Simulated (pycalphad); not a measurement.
**Effect of Mg content in Zn-Mg**

Computed with pycalphad from the COST 507 light-alloy database (1999), at 1 atm. These are 1990s assessments: newer ones move some temperatures and phases. Amounts are mole fractions of atoms.

```csv
alloy,liquidus (K),first solid,solidus (K),phases at 470 K
Zn-0.13Mg (at.%),692,HCP_ZN,668,"HCP_ZN 0.99, MG2ZN11 0.01"
Zn-0.52Mg (at.%),690,HCP_ZN,640,"HCP_ZN 0.97, MG2ZN11 0.03"
Zn-0.78Mg (at.%),(withheld),HCP_ZN,640,(withheld)
Zn-2.08Mg (at.%),680,HCP_ZN,640,"HCP_ZN 0.87, MG2ZN11 0.13"
```

Question: Some entries are withheld; supply them.

Answer: 
- Zn-0.78Mg (at.%), liquidus (K): 688
- Zn-0.78Mg (at.%), phases at 470 K: HCP_ZN 0.95, MG2ZN11 0.05

Database names, with the compositions (at.%) that they take in these runs: MG2ZN11: Zn 85 Mg 15. HCP_ZN is hcp (Zn).
